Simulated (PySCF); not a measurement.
NaH, SMILES [NaH]. Atoms are numbered in the order given.

```xyz
2

Na     0.0000     0.0000    -0.1569
H      0.0000     0.0000     1.7264
```

Geometry optimised at PBE0-D3(BJ)/def2-TZVPD.

Calculation: PBE0-D3(BJ)/def2-TZVPD in PySCF.

Frequencies are harmonic and unscaled.

Estimate the vibrational spectrum. (The exact figures need the calculation; the answer reports its results.)


| mode | ν (cm⁻¹) | IR (km/mol) | Raman (Å⁴/amu) | depolarisation | moving atoms (share of kinetic energy) |
|---|---|---|---|---|---|
| 1 | 1171 | 223.9 | 570.0 | 0.08 | H 96 % |
